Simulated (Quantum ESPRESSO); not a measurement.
# Input and output of a self-consistent single point for VS (P6_3/mmc, 4 atoms in the cell) (Quantum ESPRESSO)

Method of the run: PBEsol, PseudoDojo standard norm-conserving (PBESOL) pseudopotentials (plane waves; Quantum ESPRESSO).

The input file:

```fortran
&control
  calculation = 'scf'
  prefix = 'pwscf'
  outdir = './tmp'
  pseudo_dir = './'
  tprnfor = .true.
  tstress = .true.
/
&system
  ibrav = 4
  celldm(1) = 6.9672361988
  celldm(3) = 1.454973606255
  nat = 4
  ntyp = 2
  ecutwfc = 85
  occupations = 'smearing'
  smearing = 'fermi-dirac'
  degauss = 0.0073499
  nspin = 2
  starting_magnetization(1) = 0.154
/
&electrons
  conv_thr = 1e-10
  mixing_beta = 0.5
/
ATOMIC_SPECIES
V     50.9415  V.upf
S     32.0600  S.upf
ATOMIC_POSITIONS angstrom
V     0.0000000000    0.0000000000    2.6821730000
V     0.0000000000    0.0000000000    0.0000000000
S     1.8434513097    1.0643171099    4.0232595000
S     0.0000000000    2.1286342198    1.3410865000
K_POINTS automatic
8 8 5  0 0 0
```

Output (repeated stretches shortened):

```
     G-vector sticks info
     --------------------
     sticks:   dense  smooth     PW     G-vecs:    dense   smooth      PW
     Sum        1147    1147    313                45125    45125    6799

     bravais-lattice index     =            4
     lattice parameter (alat)  =       6.9672  a.u.
     unit-cell volume          =     426.1548 (a.u.)^3
     number of atoms/cell      =            4
     number of atomic types    =            2
     number of electrons       =        38.00
     number of Kohn-Sham states=           23
     kinetic-energy cutoff     =      85.0000  Ry
     charge density cutoff     =     340.0000  Ry
     scf convergence threshold =      1.0E-10
     mixing beta               =       0.5000
     number of iterations used =            8  plain     mixing
     Exchange-correlation= PBESOL
                           (   1   4  10   8   0   0   0)

     crystal axes: (cart. coord. in units of alat)
               a(1) = (   1.000000   0.000000   0.000000 )
               a(2) = (  -0.500000   0.866025   0.000000 )
               a(3) = (   0.000000   0.000000   1.454974 )

     reciprocal axes: (cart. coord. in units 2 pi/alat)
               b(1) = (  1.000000  0.577350 -0.000000 )
               b(2) = (  0.000000  1.154701  0.000000 )
               b(3) = (  0.000000 -0.000000  0.687298 )

     ./V.upf
     Pseudo is Norm-conserving + core correction, Zval = 13.0
     Using radial grid of 1536 points,  6 beta functions with:

     ./S.upf
     Pseudo is Norm-conserving + core correction, Zval =  6.0
     Using radial grid of 1146 points,  6 beta functions with:

     atomic species   valence    mass     pseudopotential
     V                13.00    50.94150     V ( 1.00)
     S                 6.00    32.06000     S ( 1.00)

     Starting magnetic structure
     atomic species   magnetization
     V               0.154
     S               0.000

     24 Sym. Ops., with inversion, found (12 have fractional translation)

   Cartesian axes

     site n.     atom                  positions (alat units)
         1        V      tau(   1) = (   0.0000000   0.0000000   0.7274868  )
         2        V      tau(   2) = (   0.0000000   0.0000000   0.0000000  )
         3        S      tau(   3) = (   0.5000000   0.2886751   1.0912302  )
         4        S      tau(   4) = (   0.0000000   0.5773503   0.3637434  )

     number of k points=    30  Fermi-Dirac smearing, width (Ry)=  0.0073
                       cart. coord. in units 2pi/alat
        k(    1) = (   0.0000000   0.0000000   0.0000000), wk =   0.0031250
        k(    2) = (   0.0000000   0.0000000   0.1374595), wk =   0.0062500
        k(    3) = (   0.0000000   0.0000000   0.2749191), wk =   0.0062500
   [... 27 lines left out ...]

     Dense  grid:    45125 G-vectors     FFT dimensions: (  45,  45,  60)

     Initial potential from superposition of free atoms

     starting charge      37.9980, renormalised to      38.0000

     Self-consistent Calculation

     iteration #  1     ecut=    85.00 Ry     beta= 0.50
     Davidson diagonalization with overlap
     ethr =  1.00E-02,  avg # of iterations =  2.1

     Threshold (ethr) on eigenvalues was too large:
     Diagonalizing with lowered threshold

     Davidson diagonalization with overlap
     ethr =  2.43E-04,  avg # of iterations =  4.1

     total energy              =    -339.16936077 Ry
     estimated scf accuracy    <       0.07345649 Ry

     total magnetization       =     3.70 Bohr mag/cell
     absolute magnetization    =     3.80 Bohr mag/cell

     iteration #  2     ecut=    85.00 Ry     beta= 0.50
     Davidson diagonalization with overlap
     ethr =  1.93E-04,  avg # of iterations =  2.4

     total energy              =    -339.17996637 Ry
     estimated scf accuracy    <       0.01814619 Ry

     total magnetization       =     3.67 Bohr mag/cell
     absolute magnetization    =     3.77 Bohr mag/cell

     iteration #  3     ecut=    85.00 Ry     beta= 0.50
     Davidson diagonalization with overlap
     ethr =  4.78E-05,  avg # of iterations =  3.4

     total energy              =    -339.18468588 Ry
     estimated scf accuracy    <       0.00422593 Ry

     total magnetization       =     3.80 Bohr mag/cell
     absolute magnetization    =     3.91 Bohr mag/cell

   [... 11 blocks of this kind left out ...]

     iteration # 15     ecut=    85.00 Ry     beta= 0.50
     Davidson diagonalization with overlap
     ethr =  1.35E-12,  avg # of iterations =  5.8

     total energy              =    -339.18681549 Ry
     estimated scf accuracy    <          1.6E-10 Ry

     total magnetization       =     3.94 Bohr mag/cell
     absolute magnetization    =     4.06 Bohr mag/cell

     iteration # 16     ecut=    85.00 Ry     beta= 0.50
     Davidson diagonalization with overlap
     ethr =  4.28E-13,  avg # of iterations =  2.6

     Magnetic moment per site  (integrated on atomic sphere of radius R)
     atom   1 (R=0.281)  charge= 11.0416  magn=  1.6500
     atom   2 (R=0.281)  charge= 11.0416  magn=  1.6500
     atom   3 (R=0.281)  charge=  4.4601  magn= -0.0131
     atom   4 (R=0.281)  charge=  4.4601  magn= -0.0131

     End of self-consistent calculation

 ------ SPIN UP ------------

          k = 0.0000 0.0000 0.0000 (  5591 PWs)   bands (ev):

   -52.5085 -52.4485 -26.6416 -26.5398 -26.5398 -26.4848 -26.4848 -26.1660
    -3.0722  -1.0678   5.0217   7.0937   7.0937   9.6950   9.8756   9.8756
    10.4835  10.4835  10.7389  11.1703  11.1703  12.8942  12.8942

          k = 0.0000 0.0000 0.1375 (  5610 PWs)   bands (ev):

   -52.5028 -52.4543 -26.5973 -26.5346 -26.5346 -26.4901 -26.4901 -26.2125
    -2.9284  -1.3388   5.4934   7.2440   7.2440   9.2564   9.2564   9.4032
    10.6055  10.6234  10.6234  11.6207  11.6207  12.9015  12.9015

   [... 28 blocks of this kind left out ...]

 ------ SPIN DOWN ----------

          k = 0.0000 0.0000 0.0000 (  5591 PWs)   bands (ev):

   -50.7229 -50.6590 -25.1722 -24.6711 -24.5948 -24.5948 -24.5347 -24.5347
    -2.9510  -1.0421   5.3816   7.4972   7.4972   9.9452   9.9452  10.7559
    10.8568  12.1127  12.1127  12.6437  12.6437  14.7281  14.7281

          k = 0.0000 0.0000 0.1375 (  5610 PWs)   bands (ev):

   -50.7168 -50.6651 -25.1255 -24.7202 -24.5891 -24.5891 -24.5405 -24.5405
    -2.8115  -1.2937   5.8328   7.6443   7.6443   9.5075   9.5075   9.8567
    11.3875  12.2758  12.2758  13.1538  13.1538  14.3930  14.3930

   [... 28 blocks of this kind left out ...]

     the Fermi energy is    12.4460 ev

!    total energy              =    -339.18681549 Ry
     estimated scf accuracy    <          5.8E-11 Ry
     smearing contrib. (-TS)   =      -0.00788283 Ry
     internal energy E=F+TS    =    -339.17893267 Ry

     The total energy is F=E-TS. E is the sum of the following terms:
     one-electron contribution =    -133.72563433 Ry
     hartree contribution      =      82.81992622 Ry
     xc contribution           =     -58.23476283 Ry
     ewald contribution        =    -230.03846173 Ry

     total magnetization       =     3.94 Bohr mag/cell
     absolute magnetization    =     4.06 Bohr mag/cell

     convergence has been achieved in  16 iterations

     Forces acting on atoms (cartesian axes, Ry/au):

     atom    1 type  1   force =     0.00000000    0.00000000    0.00000000
   [... zero for the other atoms too ...]

     Total force =     0.000000     Total SCF correction =     0.000000

          total   stress  (Ry/bohr**3)                   (kbar)     P=      -99.22
  -0.00089599  -0.00000000   0.00000000         -131.80       -0.00        0.00
  -0.00000000  -0.00089599   0.00000000           -0.00     -131.80        0.00
   0.00000000   0.00000000  -0.00023152            0.00        0.00      -34.06

   JOB DONE.
```

The run converged in 16 iterations.

The starting cell comes from a database of computed structures (which also holds hypothetical and non-ambient phases and stackings), without a prior relaxation at this level. Its lattice was rescaled by a random factor within 2.5 % of one. The magnetic order is the one reached from the typed start; others were not searched systematically. With a pressure of about -10 GPa the cell is away from its equilibrium volume at this level.

Cost on one core of a shared machine: roughly 4 min.
